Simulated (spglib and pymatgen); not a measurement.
**RbBePO4 in Pna2₁**

Space group Pna2₁ (No. 33); a = 8.6500 Å, b = 8.7391 Å, c = 5.0625 Å, α = 90.00°, β = 90.00°, γ = 90.00°

| atom | site | symmetry | x | y | z |
|---|---|---|---|---|---|
| Rb | 4a | 1 | 0.0005 | 0.7079 | 0.0052 |
| Be | 4a | 1 | 0.3223 | 0.4071 | 0.0008 |
| P | 4a | 1 | 0.1863 | 0.0803 | 0.9999 |
| O | 4a | 1 | 0.2609 | 0.4588 | 0.2939 |
| O | 4a | 1 | 0.0101 | 0.0977 | 0.9961 |
| O | 4a | 1 | 0.2429 | 0.0283 | 0.2769 |
| O | 4a | 1 | 0.2391 | 0.7353 | 0.4287 |

All O atoms are moved by 0.15 Å along [001], the rest is kept.

Question: Give the symmetry of the changed crystal and its independent sites.

Answer: Orthorhombic, point group mm2 (order 4, from 4), Pearson symbol oP28. (No energy is implied.) Sites in one of the equivalent settings:

Space group Pna2₁ (No. 33); a = 8.650 Å, b = 8.739 Å, c = 5.062 Å, α = β = γ = 90.00°

| atom | site | symmetry | x | y | z |
|---|---|---|---|---|---|
| Rb | 4a | 1 | 0.0005 | 0.7079 | 0.0052 |
| Be | 4a | 1 | 0.3223 | 0.4071 | 0.0008 |
| P | 4a | 1 | 0.1863 | 0.0803 | 0.9999 |
| O | 4a | 1 | 0.2609 | 0.4588 | 0.3235 |
| O | 4a | 1 | 0.0101 | 0.0977 | 0.0257 |
| O | 4a | 1 | 0.2429 | 0.0283 | 0.3065 |
| O | 4a | 1 | 0.2391 | 0.7353 | 0.4584 |

The structure is the DFT-relaxed one (GGA, GGA+U or r2SCAN) of Materials Project entry mp-1209324. Analysis: spglib and pymatgen, 0.01 Å.
